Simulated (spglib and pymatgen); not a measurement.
**Y2Ni7: one structure**

```cif
data_Ni28Y8
_chemical_formula_sum 'Y8 Ni28'
_space_group_name_H-M_alt 'P63/mmc'
_space_group_IT_number 194
_space_group_name_Hall '-P 6c 2c'
_cell_length_a 4.92529
_cell_length_b 4.92529
_cell_length_c 24.10925
_cell_angle_alpha 90.000
_cell_angle_beta 90.000
_cell_angle_gamma 120.000
loop_
_atom_site_label
_atom_site_type_symbol
_atom_site_symmetry_multiplicity
_atom_site_Wyckoff_symbol
_atom_site_fract_x
_atom_site_fract_y
_atom_site_fract_z
_atom_site_occupancy
Y1 Y 4 f 0.66667 0.33333 0.03000 1
Y2 Y 4 f 0.66667 0.33333 0.17430 1
Ni1 Ni 2 a 0.00000 0.00000 0.00000 1
Ni2 Ni 6 h 0.16757 0.33513 0.25000 1
Ni3 Ni 12 k 0.16637 0.33273 0.08650 1
Ni4 Ni 4 e 0.00000 0.00000 0.16860 1
Ni5 Ni 4 f 0.33333 0.66667 0.16730 1
```

**Question.** Which lines does a powder of this crystal give with Cu Kα radiation (λ = 1.54184 Å)?

**Answer.** Simulated powder pattern, Cu Kα, λ = 1.54184 Å (kinematic, ideal powder, no thermal factors, no anomalous dispersion; the 30 strongest lines at most, above 1 %, up to 2θ = 90°):

```
2θ (°)  I/Imax (%)          hkl
------  ----------  -----------
21.15          2.5   (1 0 -1 1)
30.57          3.7   (1 0 -1 6)
33.44           38   (1 0 -1 7)
36.49           33   (1 1 -2 0)
36.51          2.6   (1 0 -1 8)
39.73          4.6   (1 0 -1 9)
42.38           10   (2 0 -2 0)
42.56           30   (2 0 -2 1)
43.08          100   (1 1 -2 6)
43.92          8.5   (2 0 -2 3)
45.13           21   (0 0 0 12)
46.56           23   (2 0 -2 5)
46.59          8.0  (1 0 -1 11)
47.69          6.5   (1 1 -2 8)
48.31           10   (2 0 -2 6)
50.19          4.5  (1 0 -1 12)
50.32          2.9   (2 0 -2 7)
53.19          4.0   (0 0 0 14)
63.74           11   (2 1 -3 7)
65.67          5.6   (3 0 -3 0)
66.22          6.7  (1 1 -2 14)
66.85           14  (2 0 -2 13)
70.22           21   (3 0 -3 6)
72.83          3.8  (2 1 -3 11)
77.52           22   (2 2 -4 0)
81.87          4.4  (1 1 -2 18)
85.63          3.8  (2 0 -2 18)
87.11          4.9   (3 1 -4 7)
89.36          3.1  (3 0 -3 14)
89.97          3.5  (2 0 -2 19)
```

Coordinates from mp-1201276 of the Materials Project (computed, not measured). By spglib and pymatgen, symprec 0.01 Å.
